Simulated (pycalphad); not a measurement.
## Effect of Ti content in Fe-Ti

All values are pycalphad results on the COST 507 light-alloy database (1999) (1 atm), not direct measurements. The database dates from 1999; later assessments differ in places, in temperatures and in the compounds included. Phase fractions are per mole of atoms. Kinetics are ignored, which matters at the lower temperatures.

**Question.** One of these alloys has its liquidus at 1237 °C, its solidus at 1104 °C, and holds hcp 0.59, FETI 0.41 at 452 °C. Which?
A. Fe-79.4Ti (at.%)
B. Fe-59.55Ti (at.%)
C. Fe-39.7Ti (at.%)
D. Fe-19.85Ti (at.%)

**Answer.** A, Fe-79.4Ti (at.%). The others: Fe-19.85Ti (at.%), liquidus 1358, solidus 1291; Fe-39.7Ti (at.%), liquidus 1416, solidus 1320; Fe-59.55Ti (at.%), liquidus 1270, solidus 1076

Database names, with the compositions (at.%) that they take in these runs: FETI: Fe 50 Ti 50.
